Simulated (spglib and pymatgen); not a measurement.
**Li₃Zn₂SbO₆ structure problem**

This cell was written in a non-standard basis with a shifted origin.

```
Li3Zn2SbO6
1.0
    3.27283     3.45621    -2.26386
   -5.95418    -0.27415    -1.05049
   -5.35475     1.08446     4.03825
Li O Sb Zn
3 6 1 2
Direct
  0.17620   0.12133   0.21476
  0.50610   0.79143   0.87456
  0.84630   0.45123   0.55496
  0.01933   0.01386   0.90094
  0.63999   0.85660   0.21476
  0.01925   0.54262   0.90094
  0.71241   0.38606   0.21476
  0.33315   0.70004   0.52858
  0.33307   0.22880   0.52858
  0.17620   0.62133   0.21476
  0.50960   0.28793   0.88156
  0.84280   0.95473   0.54796
```

Find the space group, the conventional cell and the occupied Wyckoff positions.

Monoclinic, point group 2/m, Pearson symbol mS24; the primitive cell holds 12 atoms. Sites, in one of the equivalent choices of origin:

Space group C2/m (No. 12); a = 5.3198 Å, b = 9.1707 Å, c = 5.2708 Å, α = 90.00°, β = 110.29°, γ = 90.00°

```csv
atom,site,symmetry,x,y,z
Li,4h,2,0.5000,0.3299,0.5000
Li,2d,2/m,0.0000,0.5000,0.5000
Zn,4g,2,0.0000,0.3334,0.0000
Sb,2a,2/m,0.0000,0.0000,0.0000
O,8j,1,0.2356,0.1569,0.2356
O,4i,m,0.2647,0.5000,0.2285
```

The structure is the DFT-relaxed one (GGA, GGA+U or r2SCAN) of Materials Project entry mp-557328. Worked out with spglib and pymatgen to 0.01 Å.
